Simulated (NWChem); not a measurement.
Isomers of C2H4ClFSi, each optimised at B3LYP/6-31G* with NWChem, gas phase unless a solvent is named. Flexible species stand in one conformer each, which need not be the lowest. Pople sets run with spherical d functions.

A: F/C=C\[SiH2]Cl
B: [SiH3]/C=C(\F)Cl
C: F/C([SiH3])=C\Cl
D: F/C=C(\Cl)[SiH3]

Q: Rank them by orbital gap (eV), B3LYP/6-31G*, lowest first.

A: C (6.54), B (6.62), D (6.68), A (6.98)
